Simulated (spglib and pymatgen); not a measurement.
An unreduced description of a crystal follows.

```
CELL_PARAMETERS angstrom
      6.17997     8.09578    -1.32935
     -7.98822    -4.48166     2.14601
     11.00996     0.58659     0.96761
ATOMIC_POSITIONS crystal
  Cu 0.82991 0.93936 0.68847
  Cu 0.82991 0.43936 0.18847
  Nd 0.32991 0.06263 0.68847
  Nd 0.32991 0.31609 0.18847
  O  0.82991 0.93936 0.18847
  O  0.82991 0.43936 0.68847
  Te 0.32991 0.75981 0.18847
  Te 0.32991 0.61891 0.68847
```

### Question
Reduce this cell to its standard setting and name the space group.

### Answer
Tetragonal, point group 4/mmm, Pearson symbol tP8; the primitive cell holds 8 atoms. Sites, in one of the equivalent choices of origin:

Space group P4/nmm, origin choice 1 (No. 129); a = 4.1229 Å, b = 4.1229 Å, c = 9.4076 Å, α = 90.00°, β = 90.00°, γ = 90.00°

```json
[
 {"atom": "Nd", "site": "2c", "symmetry": "4mm", "x": "0.0000", "y": "0.5000", "z": "0.3767"},
 {"atom": "Cu", "site": "2a", "symmetry": "-4m2", "x": "0.0000", "y": "0.0000", "z": "0.0000"},
 {"atom": "Te", "site": "2c", "symmetry": "4mm", "x": "0.5000", "y": "0.0000", "z": "0.1795"},
 {"atom": "O", "site": "2b", "symmetry": "-4m2", "x": "0.5000", "y": "0.5000", "z": "0.5000"}
]
```

Structure: Materials Project mp-974307, relaxed with DFT. Worked out with spglib and pymatgen to 0.01 Å.
